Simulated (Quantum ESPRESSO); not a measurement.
Field gradients of Cs2KSbCl6 from the PAW reconstruction of the field gradient on a scalar-relativistic PBE ground state (a modified build of Quantum ESPRESSO, JTH datasets). The input of pw.x:

```
&CONTROL
  calculation = 'scf'
  prefix = 'x'
  pseudo_dir = './pseudo'
  outdir = './out'
  tprnfor = .true.
/
&SYSTEM
  ibrav = 0
  nat = 10
  ntyp = 4
  ecutwfc = 50
  ecutrho = 200
  occupations = 'fixed'
  nbnd = 46
/
&ELECTRONS
  conv_thr = 1e-11
/
ATOMIC_SPECIES
K 39.098 K.GGA_PBE-JTH.UPF
Cs 132.905 Cs.GGA_PBE-JTH.UPF
Sb 121.760 Sb.GGA_PBE-JTH.UPF
Cl 35.450 Cl.GGA_PBE-JTH.UPF
CELL_PARAMETERS angstrom
   -0.000000000000     5.751737900000     5.580894200000
    5.751737900000    -0.000000000000     5.580894200000
    5.751737900000     5.751737900000     0.000000000000
ATOMIC_POSITIONS crystal
K      0.500000000000     0.500000000000     0.500000000000
Cs     0.750000000000     0.750000000000     0.750000000000
Cs     0.250000000000     0.250000000000     0.250000000000
Sb     0.000000000000     0.000000000000     0.000000000000
Cl     0.766903656400     0.233096343600     0.233096343600
Cl     0.233096343600     0.766903656400     0.766903656400
Cl     0.233096343600     0.766903656400     0.233096343600
Cl     0.766903656400     0.233096343600     0.766903656400
Cl     0.236546475700     0.236546475700     0.763453524300
Cl     0.763453524300     0.763453524300     0.236546475700
K_POINTS automatic
4 4 4 0 0 0
```
The cell was made here from a computed Materials Project entry: strained by -2 % along the cube axis and by +1 % across it, atoms relaxed (PBE without dispersion, pw.x of Quantum ESPRESSO, symmetry kept). The parent is Cs2KSbCl6 in Fm-3m; whether this form has been observed was not checked. Stability against distortions was not tested.

Vzz is the sum of three terms, each taken along its main axis: the smooth valence density, the ions (nucleus and frozen core) with the augmentation charges of all other spheres, and the all-electron minus smooth density in the atom's own sphere. The split hangs on the datasets.  Cores are frozen. Against all-electron runs on small test molecules, this scheme's |Vzz| missed by +10 % on K, −3 to −9 % on Cl. Sb had no test against all-electron runs. Spin–orbit coupling is left out, a limit on Sb.

```json
[
 {"site": "K (atom 1)", "smooth valence density": "-0.030", "ions and other spheres": "0.026", "own sphere": "?", "Vzz (a.u.)": "?"},
 {"site": "Sb (atom 4)", "smooth valence density": "-0.015", "ions and other spheres": "0.014", "own sphere": "?", "Vzz (a.u.)": "?"},
 {"site": "Cl1 (atoms 5, 6, 7, 8)", "smooth valence density": "-0.089", "ions and other spheres": "0.167", "own sphere": "?", "Vzz (a.u.)": "?"},
 {"site": "Cl2 (atoms 9, 10)", "smooth valence density": "-0.110", "ions and other spheres": "0.185", "own sphere": "?", "Vzz (a.u.)": "?"}
]
```

Task: Complete the blanks.

Result: 
- K (atom 1), own sphere: -0.078
- K (atom 1), Vzz (a.u.): -0.083
- Sb (atom 4), own sphere: -0.188
- Sb (atom 4), Vzz (a.u.): -0.189
- Cl1 (atoms 5, 6, 7, 8), own sphere: 0.939
- Cl1 (atoms 5, 6, 7, 8), Vzz (a.u.): 1.016
- Cl2 (atoms 9, 10), own sphere: 0.908
- Cl2 (atoms 9, 10), Vzz (a.u.): 0.983
